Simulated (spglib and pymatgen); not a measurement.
```yaml
crystal:
  lattice:
    - [6.51340, 0.00000, 0.00000]
    - [0.00000, 4.17146, 0.00000]
    - [-1.99694, 0.00000, 7.56641]
  atoms:
    - { symbol: Ca, position: [0.67065, 0.25000, 0.92124] }
    - { symbol: Ca, position: [0.32935, 0.75000, 0.07876] }
    - { symbol: Bi, position: [0.67574, 0.25000, 0.40715] }
    - { symbol: Bi, position: [0.32426, 0.75000, 0.59285] }
    - { symbol: Cl, position: [0.05555, 0.25000, 0.81503] }
    - { symbol: Cl, position: [0.94445, 0.75000, 0.18497] }
    - { symbol: O, position: [0.52910, 0.75000, 0.40194] }
    - { symbol: O, position: [0.47090, 0.25000, 0.59806] }
    - { symbol: O, position: [0.51136, 0.75000, 0.85720] }
    - { symbol: O, position: [0.48864, 0.25000, 0.14280] }
```

### Question
Give the reciprocal lattice vectors (with 2π) and the volume of the Brillouin zone.

### Answer
rows in 1/Å:
```
0.9647  0.0000  0.2546
0.0000  1.5062  0.0000
0.0000  0.0000  0.8304
```

Zone volume 1.207 Å⁻³.

### Question
How many irreducible k-points remain of a Γ-centred 8×12×6 mesh, with time reversal?

### Answer
182 of 576.

The structure is the DFT-relaxed one (GGA, GGA+U or r2SCAN) of Materials Project entry mp-553025. (spglib and pymatgen; tolerance 0.01 Å.)
